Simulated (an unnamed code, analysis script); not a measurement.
# MnSb: E(q) by the generalised Bloch theorem, part 2 of 2

Aim: the energy of MnSb as its moments wind into spirals of wavevector q.

unnamed code; PBEsol, PAW set soft_1 (files made for PBE).

So far, energy a cell from q = 0 (meV): step 7 (q = (0, 0, 0.25)) 37.5.

The database entry behind the starting cell differs from later determinations by our own check (a about 0.5 % long), so it need not match the best structure at ambient conditions.

## Step 8: q = (0, 0, 0.5)

Level of this step: unnamed-code DFT, spin spiral by the generalised Bloch theorem, no spin-orbit coupling; PBEsol, PAW set soft_1; PAW set soft_1 (unnamed code).

File input.yaml:

```yaml
crystal:
  lattice:
    - [4.15, 0.0, 0.0]
    - [-2.075, 3.5940054257, 0.0]
    - [0.0, 0.0, 5.78]
  atoms:
    - { symbol: Mn, position: [0.0, 0.0, 0.0], spin: 3.43, spin_axis: [1.0, 0.0, 0.0] }
    - { symbol: Mn, position: [0.0, 0.0, 0.5], spin: 3.43, spin_axis: [1.0, 0.0, 0.0] }
    - { symbol: Sb, position: [0.3333333333, 0.6666666667, 0.25] }
    - { symbol: Sb, position: [0.6666666667, 0.3333333333, 0.75] }
kpoints:
  mp_grid: { grid: [12, 12, 8] }
hamiltonian:
  xc: pbesol
  pseudopotentials: { kind: paw, paw: { folder: soft_1 }, xc_functional: pbe }
scf:
  occupations: { method: fermi_dirac, width: 0.05 }
  max_iter: 120
  convergence: { dr2_threshold: 1.0e-08 }
  lower_state_search: "off"
basis:
  ecutwfc: 420.0
magnetization:
  noncollinear: true
  spin_spiral: { q: [0.0, 0.0, 0.5] }
  spin_locking: { lock_directions: true }
checkpoint:
  read: start
```

On the command line:

```console
$ dft run input.yaml --threads 2 --pin off --max-ram 4096MiB --backend cpu --events-out ev --progress --plain --runs-dir out
```

Numbers of over 12 decimals in the logs are rounded to 6 here.

The log of the run:

```text
[...]
Crystal: 4 atoms, lattice volume = 86.209 Å³
Basis set: ecut = 420 eV, 1657 PW (Γ)
Bands: 72, of which v1, the nominal top of the filled ones, is band 60 counted from 1 (59 counted from 0)
Symmetry: 1 space group operations
k-points: 580 of 1152
[...]
1     per_site_axis  ê (+1.000, +0.000, +0.000) ≥0.00  (+3.338, -0.000, +0.000)  4.80e-7      (+0.0e0, -9.6e-7, +0.0e0)  1.000  0    yes
Free energy (F): -20553.391607 eV
[...]
Internal energy: -20553.365564 eV  (E = F + TS)
E sigma→0 (E₀):  -20553.378586 eV
Entropy (-TS):   -0.026044 eV (-6.511 meV/atom)
Fermi energy:    12.053245 eV
[...]
[key lines of the parts left out:]
SCF converged after 10 iterations
Magnetization: |M| = 6.5011 μB,  M = (+6.5011, +0.0000, +0.0000) μB
```

The job ended after 8.4 min (2 threads of Arm Neoverse V2, shared host; peak memory 3.6 GiB).

The energy of the cell lies 114 meV above that at q = 0, and the largest moment is 3.34 μB against 3.42 μB.

## Step 9: q = (0.333, 0, 0)

input.yaml, as its differences from that of step 8:

```diff
@@ -24,3 +24,3 @@
   noncollinear: true
-  spin_spiral: { q: [0.0, 0.0, 0.5] }
+  spin_spiral: { q: [0.33333333, 0.0, 0.0] }
   spin_locking: { lock_directions: true }
```

The log of the run:

```text
[...]
Crystal: 4 atoms, lattice volume = 86.209 Å³
Basis set: ecut = 420 eV, 1657 PW (Γ)
Bands: 72, of which v1, the nominal top of the filled ones, is band 60 counted from 1 (59 counted from 0)
Symmetry: 1 space group operations
k-points: 580 of 1152
[...]
1     per_site_axis  ê (+1.000, +0.000, +0.000) ≥0.00  (+3.276, -0.000, +0.000)  1.15e-5      (+0.0e0, -2.3e-5, +0.0e0)  1.000  0    yes
Free energy (F): -20553.347256 eV
[...]
Internal energy: -20553.324263 eV  (E = F + TS)
E sigma→0 (E₀):  -20553.335759 eV
Entropy (-TS):   -0.022993 eV (-5.748 meV/atom)
Fermi energy:    11.945176 eV
[...]
[key lines of the parts left out:]
SCF converged after 11 iterations
Magnetization: |M| = 6.3557 μB,  M = (+6.3557, -0.0001, +0.0000) μB
```

Run time: 9.3 min. Hardware: 2 threads; peak memory 3.7 GiB.

The energy of the cell lies 159 meV above that at q = 0, and the largest moment is 3.28 μB against 3.42 μB.

## Step 10: q = (0.5, 0, 0.5)

input.yaml, as its differences from that of step 9:

```diff
@@ -24,3 +24,3 @@
   noncollinear: true
-  spin_spiral: { q: [0.33333333, 0.0, 0.0] }
+  spin_spiral: { q: [0.5, 0.0, 0.5] }
   spin_locking: { lock_directions: true }
```

The log of the run:

```text
[...]
Crystal: 4 atoms, lattice volume = 86.209 Å³
Basis set: ecut = 420 eV, 1657 PW (Γ)
Bands: 72, of which v1, the nominal top of the filled ones, is band 60 counted from 1 (59 counted from 0)
Symmetry: 1 space group operations
k-points: 580 of 1152
[...]
1     per_site_axis  ê (+1.000, +0.000, +0.000) ≥0.00  (+3.314, +0.000, +0.000)  5.21e-6      (+0.0e0, +1.0e-5, +0.0e0)  1.000  0    yes
Free energy (F): -20553.277476 eV
[...]
Internal energy: -20553.243568 eV  (E = F + TS)
E sigma→0 (E₀):  -20553.260522 eV
Entropy (-TS):   -0.033908 eV (-8.477 meV/atom)
Fermi energy:    11.910621 eV
[...]
[key lines of the parts left out:]
SCF converged after 12 iterations
Magnetization: |M| = 6.1936 μB,  M = (+6.1936, -0.0000, +0.0000) μB
```

Run time: 10 min. Hardware: 2 threads; peak memory 3.6 GiB; 20 min of CPU time.

The energy of the cell lies 229 meV above that at q = 0, and the largest moment is 3.31 μB against 3.42 μB.

The other 6 runs of this kind were made alike; their results stand in the table below.

## Step 11: Side runs that gave no result

| changed | outcome |
| --- | --- |
| none (memory cap of the command) | refused or stopped by the program |

## Step 12: Analysis

```
q (reciprocal lattice)  path length (1/Å)  E(q) − E(0) (meV a magnetic atom)  |m| Mn no. 1 (μB)  |m| Mn no. 2 (μB)
             (0, 0, 0)              0.000                               0.00               3.42               3.42
         (0.167, 0, 0)              0.291                              35.22               3.37               3.37
         (0.333, 0, 0)              0.583                              79.40               3.28               3.28
           (0.5, 0, 0)              0.874                              90.20               3.24               3.24
     (0.333, 0.333, 0)              1.379                              95.44               3.25               3.25
     (0.167, 0.167, 0)              1.883                              73.09               3.30               3.30
             (0, 0, 0)              2.388                               0.00               3.42               3.42
          (0, 0, 0.25)              2.660                              18.74               3.40               3.40
           (0, 0, 0.5)              2.932                              57.22               3.34               3.34
       (0.167, 0, 0.5)              3.223                              59.13               3.33               3.32
       (0.333, 0, 0.5)              3.514                              86.00               3.31               3.31
         (0.5, 0, 0.5)              3.806                             114.29               3.31               3.31
```

## Step 13: What came out

| Property | Result |
| --- | --- |
| lowest point of the path | q = 0 |
| highest point | 114 meV a magnetic atom |

What this shows: No spiral that was run lies below the ferromagnetic state at q = 0, and winding the moments costs up to 114 meV a magnetic atom. The moments change by at most 6 % from their size at q = 0, so they are nearly rigid. No spin model is given, since this treatment keeps to cells with one magnetic atom. States with other phases between the sublattices can lie lower than any point of this path. The 11 spiral runs took 1.6 h of wall time, added up. Energies are free energies at a smearing of 0.05 eV, and with partly filled levels differences shift, at times strongly, as the smearing goes to zero. In doubt: the program's search for lower states was switched off, so a lower magnetic state than those reached may exist.

[Logs and program files are shortened in this print: banners, set-up blocks, solver, clock and traceback lines can be left out without a mark of their own.]

[Logs are printed without paths, hosts, clocks, repeated set-up lines and the standing remarks that a program may print on its own settings, such as how far it seeks lower states.]

[Hosts, paths, dates, database ids (printed as entryN), source tags and the programs' standing remarks are cut or masked in the printed files.]
